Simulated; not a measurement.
# 1T-PbTe2 monolayer in a perpendicular field

What dipole does a perpendicular field induce in the 1T-PbTe2 monolayer? A positive field points along +c.

Calculated with an electronic-structure code; plane-wave DFT, PBE-D3(BJ), built-in PAW (set soft_1); PAW set soft_1.

## (1) The structure

The cell holds 3 atoms: 2 Te and 1 Pb. Cell: a = 3.875 Å, b = 3.875 Å, c = 37.173 Å, α = 90.0°, β = 90.0°, γ = 120.0°. Vacuum lies along c.

## (2) Relaxation

The starting cell is a guess, so the in-plane lattice and the atoms are relaxed first, with the slab cut off from its images along the normal.

File input.yaml:

```yaml
crystal:
  lattice:
    - [3.875042, 0.0, 0.0]
    - [-1.937521, 3.3558848127, 0.0]
    - [0.0, 0.0, 37.1727701923]
  atoms:
    - { symbol: Te, position: [0.6666666667, 0.3333333333, 0.4586690718] }
    - { symbol: Pb, position: [0.0, 0.0, 0.5] }
    - { symbol: Te, position: [0.3333333333, 0.6666666667, 0.5413309282] }
  periodic: [true, true, false]
kpoints:
  mp_grid: { grid: [12, 12, 1] }
hamiltonian:
  xc: pbe
  dispersion: d3bj
  pseudopotentials: { kind: paw, paw: { folder: soft_1 } }
scf:
  occupations: { method: fermi_dirac, width: 0.05 }
  convergence: { dr2_threshold: 1.0e-09 }
relax:
  f_tol: 0.004
  max_steps: 90
  cell: {}
output:
  write_potential: true
  write_density: true
  volumetric_format: npy
```

Command:

```
$ dft run input.yaml --threads 2 --pin off --max-ram 3072MiB --backend cpu --events-out ev --progress --plain --runs-dir out
```

Numbers of over 12 decimals in the logs are rounded to 6 here.

Log:

```text
Warning: relax.cell: scf.convergence.dr2_threshold = 1e-9 eV is looser than the 1.75544004525e-10 eV advised for a relaxation that steers and ends on the stress (1e-10 eV for each atom of the cell: 3, times the square of relax.cell.stress_2d_tol = 0.05 N/m over 13.1 Å (the atoms' height at the walk's start and 5 Å past either face), 3.825e-2 GPa, over a crystal's default 0.05). What an SCF threshold leaves in a stress goes as its square root, and in the free energy as the threshold itself, and one threshold admits the most on a small cell: [figures from the program's tests cut] Set scf.convergence.dr2_threshold to 1.75544004525e-10 eV or tighter. [rest of the remark cut]
Engine: dft, x86_64-unknown-linux-gnu
Pseudopotentials: kind: paw
Pseudopotential: Te, paw, valence charge 16, recommended cutoff 420 eV (normal), soft_1/Te.paw
Pseudopotential: Pb, paw, valence charge 14, recommended cutoff 420 eV (normal), soft_1/Pb.paw
Functional definition: PBE
  parameter kappa = 0.804
  parameter beta = 0.066725
  exchange = pbe_x(kappa = kappa, mu = beta*pi^2/3)
  correlation = pbe_c(beta = beta)
Crystal: 3 atoms, lattice volume = 483.402 Å³
Basis set: ecut = 420 eV, 9557 PW (Γ), exchange–correlation on 54×54×500 points (8 copies of the dense FFT grid, shifted against one another)
Bands: 28, of which v1, the nominal top of the filled ones, is band 23 counted from 1 (22 counted from 0)
Symmetry: 12 space group operations
Space group: P-3m1 (ITA 164), of the structure as read, at distance tolerance 7.8e-5 Å
k-points: 19 of 144
Non-local potential: Te, projectors of the file, l = 0: 2, l = 1: 2, l = 2: 2, l = 3: 1
Non-local potential: Pb, projectors of the file, l = 0: 2, l = 1: 2, l = 2: 2, l = 3: 1
PAW form: soft (Blöchl's): semilocal exchange-correlation on the pseudo side does not see the compensation charge
PAW one-centre angular grid: Te, 590 points (default); XC on 64 Gauss nodes
PAW one-centre angular grid: Pb, 590 points (default); XC on 64 Gauss nodes
Initial density: superposition of atomic densities (neutral atoms: chi_scale 0, normalization atom)
Initial wavefunctions: pseudopotential atomic-orbital guess
Functional: x = pbe(κ = 0.804, μ = 0.219515), c = pbe(β = 0.066725)
iter 1 solved again at ethr=9.36e-4 eV; its pass at ethr=3.10e-3 eV (dr2=4.30e-1 eV) is discarded
SCF iter   1: F=—  HF=-25867.196498 eV  |F-HF|=—  |Δ(HF+E_count)|=         —  Δρ=9.81e-3  dr2=4.41e-1  ethr=9.36e-4  ⟨swp⟩=1.9  Hψ=5921  notcnv=0
preconditioner: auto → LDOS  [metal: Δε(μ)=0.071 eV  Ē_g=13.957 eV  σ=0.050 eV  W_gap=0.34  n_scr=20 (ndim 8)  ℏωp=8.6 eV  f_vac=0.797  D(μ)=1.80/eV (n_scr^D=8)  β→1.0]
SCF iter   2: F=—  HF=-25867.135022 eV  |F-HF|=—  |Δ(HF+E_count)|=   6.15e-2  Δρ=2.68e-3  dr2=3.65e-2  ethr=9.36e-4  ⟨swp⟩=4.6  Hψ=1211  notcnv=0
SCF iter   3: F=—  HF=-25867.135652 eV  |F-HF|=—  |Δ(HF+E_count)|=   6.30e-4  Δρ=1.27e-3  dr2=1.22e-2  ethr=7.93e-5  ⟨swp⟩=4.3  Hψ=1385  notcnv=0
SCF iter   4: F=—  HF=-25867.131989 eV  |F-HF|=—  |Δ(HF+E_count)|=   3.66e-3  Δρ=2.02e-4  dr2=2.27e-4  ethr=2.66e-5  ⟨swp⟩=2.8  Hψ=1156  notcnv=0  defer=3
SCF iter   5: F=—  HF=-25867.132016 eV  |F-HF|=—  |Δ(HF+E_count)|=   2.68e-5  Δρ=6.72e-5  dr2=3.22e-5  ethr=4.94e-7  ⟨swp⟩=4.4  Hψ=1311  notcnv=0  defer=3
SCF iter   6: F=—  HF=-25867.132020 eV  |F-HF|=—  |Δ(HF+E_count)|=   3.84e-6  Δρ=1.58e-5  dr2=1.17e-6  ethr=7.00e-8  ⟨swp⟩=3.7  Hψ=1286  notcnv=0  defer=3
SCF iter   7: F=—  HF=-25867.131999 eV  |F-HF|=—  |Δ(HF+E_count)|=   2.03e-5  Δρ=3.23e-6  dr2=5.35e-8  ethr=2.54e-9  ⟨swp⟩=3.1  Hψ=1132  notcnv=0  defer=3
SCF iter   8: F=—  HF=-25867.132000 eV  |F-HF|=—  |Δ(HF+E_count)|=   7.09e-8  Δρ=6.04e-7  dr2=1.89e-9  ethr=1.16e-10  ⟨swp⟩=4.2  Hψ=1466  notcnv=0  defer=3
SCF iter   9: F=-25867.132000 eV  HF=-25867.132000 eV  |F-HF|=1.70e-9  |Δ(HF+E_count)|=   1.32e-8  Δρ=2.09e-7  dr2=1.85e-10  ethr=2.17e-12  ⟨swp⟩=12.9  Hψ=4262  notcnv=0
SCF 1 converged in 9 iterations: F = -25867.132000 eV  dr2 = 1.85e-10
  greatest PAW one-centre occupation: 0.998 electrons in one spin orbital (limit 2), on the Te atom at site 2 (counted from 0), in its partial waves of l = 2
relax step   1: F+E_penalty+E_count = -25867.13199954 eV  Δ(F+E_penalty+E_count) = +0.000e0 eV  max|allowed force component| = 5.116e0 eV/Å  Δτ_max = 0.0000 Å  P = +16.508 N/m  Ω = 483.402 Å³  fix = [c, alpha, beta]  reactions: c +0.000 N/m  (9 SCF iters, accepted)
Crystal: 3 atoms, lattice volume = 491.320 Å³
Basis set: ecut = 420 eV, 9701 PW (Γ), exchange–correlation on 54×54×500 points (8 copies of the dense FFT grid, shifted against one another)
Initial density: handed on by an earlier stage of this run
Initial wavefunctions: those handed on with the density
iter 1 solved again at ethr=9.29e-5 eV; its pass at ethr=3.10e-3 eV (dr2=4.28e-2 eV) is discarded
SCF iter   1: F=—  HF=-25868.729762 eV  |F-HF|=—  |Δ(HF+E_count)|=         —  Δρ=3.19e-3  dr2=4.47e-2  ethr=9.29e-5  ⟨swp⟩=3.2  Hψ=4529  notcnv=0
preconditioner: auto → LDOS  [metal: Δε(μ)=0.022 eV  Ē_g=13.559 eV  σ=0.050 eV  W_gap=0.11  n_scr=20 (ndim 8)  ℏωp=8.5 eV  f_vac=0.790  D(μ)=2.08/eV (n_scr^D=10)  β→1.0]
SCF iter   2: F=—  HF=-25868.724630 eV  |F-HF|=—  |Δ(HF+E_count)|=   5.13e-3  Δρ=9.84e-4  dr2=3.52e-3  ethr=9.29e-5  ⟨swp⟩=4.4  Hψ=1318  notcnv=0
SCF iter   3: F=—  HF=-25868.725119 eV  |F-HF|=—  |Δ(HF+E_count)|=   4.89e-4  Δρ=3.19e-4  dr2=7.54e-4  ethr=7.66e-6  ⟨swp⟩=2.9  Hψ=1214  notcnv=0
SCF iter   4: F=—  HF=-25868.725001 eV  |F-HF|=—  |Δ(HF+E_count)|=   1.18e-4  Δρ=1.11e-4  dr2=9.01e-5  ethr=1.64e-6  ⟨swp⟩=2.8  Hψ=1092  notcnv=0
SCF iter   5: F=—  HF=-25868.724986 eV  |F-HF|=—  |Δ(HF+E_count)|=   1.46e-5  Δρ=3.12e-5  dr2=6.66e-6  ethr=1.96e-7  ⟨swp⟩=3.8  Hψ=1131  notcnv=0
SCF iter   6: F=—  HF=-25868.724988 eV  |F-HF|=—  |Δ(HF+E_count)|=   1.41e-6  Δρ=1.14e-5  dr2=7.59e-7  ethr=1.45e-8  ⟨swp⟩=3.4  Hψ=1041  notcnv=0
SCF iter   7: F=—  HF=-25868.724965 eV  |F-HF|=—  |Δ(HF+E_count)|=   2.28e-5  Δρ=1.76e-6  dr2=1.97e-8  ethr=1.65e-9  ⟨swp⟩=3.6  Hψ=1186  notcnv=0
SCF iter   8: F=—  HF=-25868.724965 eV  |F-HF|=—  |Δ(HF+E_count)|=   6.26e-8  Δρ=4.60e-7  dr2=1.01e-9  ethr=2.17e-12  ⟨swp⟩=11.6  Hψ=4975  notcnv=0
SCF iter   9: F=-25868.724965 eV  HF=-25868.724965 eV  |F-HF|=1.25e-9  |Δ(HF+E_count)|=   8.60e-9  Δρ=1.54e-7  dr2=1.20e-10  ethr=2.17e-12  ⟨swp⟩=10.9  Hψ=3677  notcnv=0
SCF 2 converged in 9 iterations: F = -25868.724965 eV  dr2 = 1.20e-10
[...]
relax step   5: F+E_penalty+E_count = -25869.43748552 eV  Δ(F+E_penalty+E_count) = -1.677e-2 eV  max|allowed force component| = 1.096e-2 eV/Å  Δτ_max = 0.0540 Å  P = -0.174 N/m  Ω = 540.157 Å³  energy of the carried Pulay correction = -2.125e-3 eV  fix = [c, alpha, beta]  reactions: c -0.000 N/m  (8 SCF iters, accepted)
relax step   6: F+E_penalty+E_count = -25869.43880141 eV  Δ(F+E_penalty+E_count) = -1.316e-3 eV  max|allowed force component| = 2.163e-2 eV/Å  Δτ_max = 0.0109 Å  P = -0.162 N/m  Ω = 537.092 Å³  energy of the carried Pulay correction = -2.020e-3 eV  fix = [c, alpha, beta]  reactions: c -0.000 N/m  (7 SCF iters, accepted)
relax step   7: F+E_penalty+E_count = -25869.44009342 eV  Δ(F+E_penalty+E_count) = -1.292e-3 eV  max|allowed force component| = 2.991e-2 eV/Å  Δτ_max = 0.0101 Å  P = -0.180 N/m  Ω = 534.684 Å³  energy of the carried Pulay correction = -1.937e-3 eV  fix = [c, alpha, beta]  reactions: c -0.000 N/m  (7 SCF iters, accepted)
relax step   8: F+E_penalty+E_count = -25869.45257038 eV  Δ(F+E_penalty+E_count) = -1.248e-2 eV  max|allowed force component| = 5.755e-2 eV/Å  Δτ_max = 0.0609 Å  P = -0.362 N/m  Ω = 521.521 Å³  energy of the carried Pulay correction = -1.470e-3 eV  fix = [c, alpha, beta]  reactions: c -0.000 N/m  (8 SCF iters, accepted)
relax step   9: F+E_penalty+E_count = -25869.47270199 eV  Δ(F+E_penalty+E_count) = -2.013e-2 eV  max|allowed force component| = 7.037e-2 eV/Å  Δτ_max = 0.1314 Å  P = -0.550 N/m  Ω = 495.644 Å³  energy of the carried Pulay correction = -4.925e-4 eV  fix = [c, alpha, beta]  reactions: c -0.000 N/m  (8 SCF iters, accepted)
relax step  10: F+E_penalty+E_count = -25869.47708107 eV  Δ(F+E_penalty+E_count) = -4.379e-3 eV  max|allowed force component| = 3.756e-2 eV/Å  Δτ_max = 0.0034 Å  P = +0.200 N/m  Ω = 482.917 Å³  energy of the carried Pulay correction = +1.994e-5 eV  fix = [c, alpha, beta]  reactions: c +0.000 N/m  (7 SCF iters, accepted)
relax step  11: F+E_penalty+E_count = -25869.47752709 eV  Δ(F+E_penalty+E_count) = -4.460e-4 eV  max|allowed force component| = 5.915e-3 eV/Å  Δτ_max = 0.0077 Å  P = +0.018 N/m  Ω = 484.365 Å³  energy of the carried Pulay correction = -3.948e-5 eV  fix = [c, alpha, beta]  reactions: c +0.000 N/m  (6 SCF iters, accepted)
relax step  12: F+E_penalty+E_count = -25869.47752574 eV  Δ(F+E_penalty+E_count) = +1.348e-6 eV  max|allowed force component| = 6.369e-4 eV/Å  Δτ_max = 0.0039 Å  P = +0.002 N/m  Ω = 485.251 Å³  energy of the carried Pulay correction = -7.571e-5 eV  fix = [c, alpha, beta]  reactions: c +0.000 N/m  (5 SCF iters, accepted)
Initial wavefunctions: pseudopotential atomic-orbital guess (no wavefunctions were taken with the density)
iter 1 solved again at ethr=2.03e-6 eV; its pass at ethr=3.10e-3 eV (dr2=9.35e-4 eV) is discarded
SCF iter   1: F=—  HF=-25869.477490 eV  |F-HF|=—  |Δ(HF+E_count)|=         —  Δρ=7.61e-6  dr2=1.93e-8  ethr=2.03e-6  ⟨swp⟩=5.7  Hψ=5913  notcnv=0
eigensolver tolerance schedule: the retry pair's looser diagonalisation over-reported the residual by 48433.98 of it (diagonalisation noise at an unbounded share of the residual, at the tolerance the schedule requests for it); recorded, not acted on — ethr = c·dr2/N_el stays at c = 1.0e-1
preconditioner: auto → LDOS  [metal: Δε(μ)=0.056 eV  Ē_g=12.605 eV  σ=0.050 eV  W_gap=0.26  n_scr=20 (ndim 8)  ℏωp=8.6 eV  f_vac=0.767  D(μ)=1.67/eV (n_scr^D=8)  β→1.0]
SCF iter   2: F=—  HF=-25869.477582 eV  |F-HF|=—  |Δ(HF+E_count)|=   9.25e-5  Δρ=2.72e-6  dr2=3.46e-8  ethr=4.20e-11  ⟨swp⟩=6.1  Hψ=2071  notcnv=0
SCF iter   3: F=—  HF=-25869.477582 eV  |F-HF|=—  |Δ(HF+E_count)|=   1.72e-8  Δρ=6.73e-7  dr2=2.08e-9  ethr=4.20e-11  ⟨swp⟩=2.5  Hψ=992  notcnv=0
SCF iter   4: F=—  HF=-25869.477582 eV  |F-HF|=—  |Δ(HF+E_count)|=  5.71e-10  Δρ=2.74e-7  dr2=1.19e-9  ethr=2.17e-12  ⟨swp⟩=20.1  Hψ=4749  notcnv=0
SCF iter   5: F=-25869.477582 eV  HF=-25869.477582 eV  |F-HF|=2.77e-8  |Δ(HF+E_count)|=   2.61e-8  Δρ=6.47e-8  dr2=2.61e-11  ethr=2.17e-12  ⟨swp⟩=11.5  Hψ=3525  notcnv=0
SCF 13 converged in 5 iterations: F = -25869.477582 eV  dr2 = 2.61e-11
relax step  13: F+E_penalty+E_count = -25869.47758205 eV  Δ(F+E_penalty+E_count) = -5.631e-5 eV  max|allowed force component| = 6.375e-4 eV/Å  Δτ_max = 0.0000 Å  P = -0.003 N/m  Ω = 485.251 Å³  fix = [c, alpha, beta]  reactions: c -0.000 N/m  stress off target by 2.85e-3 N/m on what of the cell is left free  SCF on the basis re-selected at this cell (its energy is not comparable with the rows above)  (5 SCF iters)
basis re-selected at this cell: Δ(F+E_penalty+E_count) = -5.631e-5 eV, ΔP = -0.005 N/m vs the last step (what re-selecting the basis moved, of the pressure what is left beyond the Pulay correction that the steps carried, after the strain that the cell walked since its last selection, with what the two solves' SCF thresholds leave and, on support functions, any second-order correction that the steps lacked; it is no m [...]
WARN: The input density's exchange-correlation potential varies sharply where the density is thin. Do not read a vacuum level from v_tot or v_xc, or from such a field of the output density. On a cell that repeats whose density bears no net charge and no dipole along the vacuum's axis use v_es (v_loc + v_h of the components); under efield.dipole_correction with no amplitude use v_es + v_field, which holds any external [...]
SCF converged after 5 iterations
Free energy (F): -25869.477582 eV
Harris-Foulkes:  -25869.477582 eV  (|F-HF|=2.77e-8)
Internal energy: -25869.461843 eV  (E = F + TS)
E sigma→0 (E₀):  -25869.469712 eV
Entropy (-TS):   -0.015739 eV (-5.246 meV/atom)
Fermi energy:    -5.092246 eV
--- Per-component energies (eV) ---
  E_band       = -1204.102322
  E_kinetic    = 635.680819
  E_local      = -108603.566709  (includes V_loc(G=0)·N_el)
  E_nonlocal   = 435.997230
  E_hartree    = 53862.762914
  E_xc         = -449.640969
  E_vxc        = -340.182011  (∫ρ·V_xc dr)
  E_paw        = -19733.390939  (= ΣΔE_a)
  E_vpaw       = -1057.557824  (= ΣTr[D̂ρ^β])
  E_aug_tail   = 0.000171  (compensation charges beyond the density's cutoff)
  E_ewald      = 47983.616054
  E_disp       = -0.920413  (pairwise vdW)
  E_smearing   = -0.015739  (= −TS)
  E_closure    = 0.000000  (closes the sum)
  Σ components = -25869.477582   (vs F -25869.477582, Δ=0.00e0)
--- Forces (eV/Å), atoms counted from 1 ---
  atom   1  Te     0.00000000     0.00000000    -0.00063755
  atom   2  Pb    -0.00000000     0.00000000     0.00000000
  atom   3  Te     0.00000000    -0.00000000     0.00063755
  max |Σ_I F_I| component: 1.08e-19 eV/Å
--- 2D stress c σ (N/m, compression-positive) ---
       -0.002847       0.000000       0.000000
        0.000000      -0.002847       0.000000
        0.000000       0.000000       0.000000
  P = ½ c Tr σ = -0.0028 N/m
--- Band table (eV; the first three rows and the last of 19) ---
  k-point 0: bands = [... 19 lower, -4.8719, -4.4319, -4.4319, -4.1299, -4.1299, -1.3037, -0.6682, -0.6682, ... 1 higher]
  k-point 1: bands = [... 19 lower, -5.4347, -4.7174, -4.6027, -4.2763, -4.1989, -1.2651, -0.9058, -0.6067, ... 1 higher]
  k-point 2: bands = [... 19 lower, -6.4675, -5.7366, -4.9883, -4.3975, -4.3892, -1.9884, -0.5546, -0.4931, ... 1 higher]
  k-point 18: bands = [... 19 lower, -8.2911, -8.2911, -6.5369, -6.5369, -5.9140, -2.4480, -2.4480, -1.1003, ... 1 higher]
  the weakly bound empty levels are not read free of the cell's end (no_gap_told)
--- Relaxed structure (12 steps of the walk, 12 accepted, 1 SCFs on fresh bases) ---
  F+E_penalty+E_count = -25869.47758205 eV   max|allowed force component| = 6.375e-4 eV/Å   (the final SCF, on the basis selected at the relaxed cell)
  cell:  # Å, volume = 485.2507 Å³
    - [3.882445, 0.0, 0.0]
    - [-1.941222, 3.362296, 0.0]
    - [0.0, 0.0, 37.1727701923]
  atoms:
    - { symbol: Te, position: [0.666667, 0.333333, 0.441173] }
    - { symbol: Pb, position: [0, 0, 0.5] }
    - { symbol: Te, position: [0.333333, 0.666667, 0.558827] }
```

It took 69 s on 2 threads of Intel Xeon Platinum 8488C (Sapphire Rapids), shared host; peak memory 0.82 GiB; 2.2 min of CPU time.

The steps of the relaxation:

```csv
step,energy less that of the first step (eV),largest force component (eV/Å),volume (Å³)
1,0.0000,5.1160,483.40
2,-1.5930,2.2600,491.32
3,-2.1699,0.7986,515.72
4,-2.2887,0.2563,534.11
5,-2.3055,0.0110,540.16
6,-2.3068,0.0216,537.09
7,-2.3081,0.0299,534.68
8,-2.3206,0.0576,521.52
9,-2.3407,0.0704,495.64
10,-2.3451,0.0376,482.92
11,-2.3455,0.0059,484.36
12,-2.3455,0.0006,485.25
13*,-2.3456,0.0006,485.25
```

Relaxation steps marked * repeat the geometry before them on a plane-wave basis chosen anew for their cell, so energy and pressure can jump there.

The run keeps the 12 symmetry operations that it works with, so distortions that break them were not tested.

```csv
cell as run,before,after,change
a (Å),3.875,3.882,+0.2 %
b (Å),3.875,3.882,+0.2 %
```

The atoms that moved most (Å, along periodic axes as changes of fractional coordinates times the final cell, across vacuum about the mean position):

```csv
atom,dx,dy,dz,length
Te1,0.000,0.000,-0.650,0.650
Te3,0.000,0.000,0.650,0.650
```

The relaxed structure:

```xyz
3
Lattice="3.8824 0.0000 0.0000 -1.9412 3.3623 0.0000 0.0000 0.0000 37.1728" Properties=species:S:1:pos:R:3
Te    1.9412    1.1208   16.3996
Pb    0.0000    0.0000   18.5864
Te    0.0000    2.2415   20.7731
```

This step gave:

```yaml
energy_at_zero_smearing: -25869.4697 eV
```

The lattice constant a goes from 3.875 to 3.882 Å.

(Continued in part 2 of 2.)

[Logs are printed without paths, hosts, clocks, repeated set-up lines and the standing remarks that a program may print on its own settings, such as how far it seeks lower states.]

[Hosts, paths, dates, database ids (printed as entryN), source tags and the programs' standing remarks are cut or masked in the printed files.]

[Maps of the electrostatic potential energy from the program leave out the sawtooth potential of an applied field or a dipole correction, so their vacuum need not be flat; planar profiles and work functions include it.]
